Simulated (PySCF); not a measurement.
Gas-phase reaction: GaCl3 + N2H2 + GaH2Cl = 2 GaCl2NH2

Computed with PySCF (xtb for GFN2) and rigid-rotor harmonic-oscillator thermochemistry at 1 bar. † marks an energy on the PBE0/def2-TZVP geometry and frequencies; other levels use their own. MP2 and CCSD(T) freeze the core. 6-31G* has spherical d functions here. All species are closed-shell singlets. B3LYP is the form with VWN-RPA correlation. Ga: all electrons, no relativistic terms. GaH2Cl, GaCl2NH2: computed as isolated molecules; such fragments, hydroxides, amides, oligomers or adducts are transient or little studied in the gas. MP2 isn't extrapolated to the basis-set limit. CCSD(T) isn't extrapolated to the basis-set limit. Warning, point group unlike the PBE0 one: GaCl2NH2 (B3LYP/6-31G*, GFN2-xTB).

B3LYP/6-31G* gives ΔH°(298 K) = -313 kJ.

**Question.** What do GFN2-xTB, CCSD(T)/def2-SVP†, MP2/def2-TZVPP† give?

**Answer.** GFN2-xTB: -335 kJ; CCSD(T)/def2-SVP†: -334 kJ; MP2/def2-TZVPP†: -399 kJ. For scale, ΔH°(298 K) is -313 kJ at this level, -359 kJ at ωB97M-V/def2-TZVP†, and runs from -400 to -313 kJ over the 20 levels computed († marks an energy on the PBE0/def2-TZVP geometry).
